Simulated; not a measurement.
One thermal frame of ZrO2 (fluorite type; not the stable form at room conditions), cell Zr32O64, begun in the crystal structure, held near 5 GPa [in the run: it stayed crystalline; mean temperature 2144 K (target 2240 K); density 5.65 g/cm³, volume +10 % from the start crystal's], 2240 K, computed (plane waves, PAW) at several levels on the same positions and k-sampling (Γ only); no spin polarisation or spin-orbit coupling.

The frame comes from MD with PBE. The base level is PBE (cutoff 420 eV), whose static pressure on this k-sampling is 2.6 GPa. On the run's last frame a denser k-mesh moved the forces by 0.019 eV/Å rms, the static pressure by -0.04 GPa and the free energy by -2 meV/atom, which is about how far such values are converged. That check is the base level's. Differences between levels on one k-sampling err less than the absolute values. Cutoffs of the other levels: 500 eV for r2SCAN, the files' default (420 eV for most) otherwise. Volume per atom 12.07 Å³.

| level | static pressure less the base's (GPa) | rms force change from the base (eV/Å) | gap at the supercell's Γ (eV) | cost |
|---|---|---|---|---|
| PBE | 0 | 0 | 2.54 | (base) |
| r2SCAN | (withheld) | (withheld) | 2.89 | around 3 core-minutes (rough) |

Q: Some entries are withheld; supply them.

A: 
- r2SCAN, static pressure less the base's (GPa): -3.6
- r2SCAN, rms force change from the base (eV/Å): 0.09

The program is a quantum-chemistry and plane-wave code.
